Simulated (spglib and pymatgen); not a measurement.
Consider the following.

```yaml
crystal:
  lattice:
    - [8.64816, 0.00000, 0.00000]
    - [-4.32408, 7.48953, 0.00000]
    - [0.00000, 0.00000, 8.72302]
  atoms:
    - { symbol: Hf, position: [0.80256, 0.60511, 0.95476] }
    - { symbol: Hf, position: [0.19744, 0.39489, 0.04524] }
    - { symbol: Hf, position: [0.19744, 0.80256, 0.45476] }
    - { symbol: Hf, position: [0.80256, 0.19744, 0.54524] }
    - { symbol: Hf, position: [0.39489, 0.19744, 0.95476] }
    - { symbol: Hf, position: [0.60511, 0.80256, 0.04524] }
    - { symbol: Hf, position: [0.19744, 0.39489, 0.45476] }
    - { symbol: Hf, position: [0.80256, 0.60511, 0.54524] }
    - { symbol: Hf, position: [0.80256, 0.19744, 0.95476] }
    - { symbol: Hf, position: [0.19744, 0.80256, 0.04524] }
    - { symbol: Hf, position: [0.60511, 0.80256, 0.45476] }
    - { symbol: Hf, position: [0.39489, 0.19744, 0.54524] }
    - { symbol: Hf, position: [0.46317, 0.92634, 0.75000] }
    - { symbol: Hf, position: [0.53683, 0.07366, 0.25000] }
    - { symbol: Hf, position: [0.53683, 0.46317, 0.25000] }
    - { symbol: Hf, position: [0.46317, 0.53683, 0.75000] }
    - { symbol: Hf, position: [0.07366, 0.53683, 0.75000] }
    - { symbol: Hf, position: [0.92634, 0.46317, 0.25000] }
    - { symbol: Si, position: [0.66667, 0.33333, 0.75000] }
    - { symbol: Si, position: [0.33333, 0.66667, 0.25000] }
    - { symbol: Mo, position: [0.11026, 0.22051, 0.75000] }
    - { symbol: Mo, position: [0.88974, 0.77949, 0.25000] }
    - { symbol: Mo, position: [0.88974, 0.11026, 0.25000] }
    - { symbol: Mo, position: [0.11026, 0.88974, 0.75000] }
    - { symbol: Mo, position: [0.77949, 0.88974, 0.75000] }
    - { symbol: Mo, position: [0.22051, 0.11026, 0.25000] }
    - { symbol: Mo, position: [0.00000, 0.00000, 0.00000] }
    - { symbol: Mo, position: [0.00000, 0.00000, 0.50000] }
```

Find the space group, the conventional cell and the occupied Wyckoff positions.

Hexagonal, point group 6/mmm, Pearson symbol hP28; the primitive cell holds 28 atoms. Sites, in one of the equivalent choices of origin:

Space group P6₃/mmc (No. 194); a = 8.6482 Å, b = 8.6482 Å, c = 8.7230 Å, α = 90.00°, β = 90.00°, γ = 120.00°

```
atom  site  symmetry       x       y       z
----  ----  --------  ------  ------  ------
Hf     12k       .m.  0.1974  0.3949  0.0452
Hf      6h       mm2  0.5368  0.0737  0.2500
Si      2c      -6m2  0.3333  0.6667  0.2500
Mo      6h       mm2  0.2205  0.1103  0.2500
Mo      2a      -3m.  0.0000  0.0000  0.0000
```

Structure: Materials Project mp-1194003, relaxed with DFT. Worked out with spglib and pymatgen to 0.01 Å.
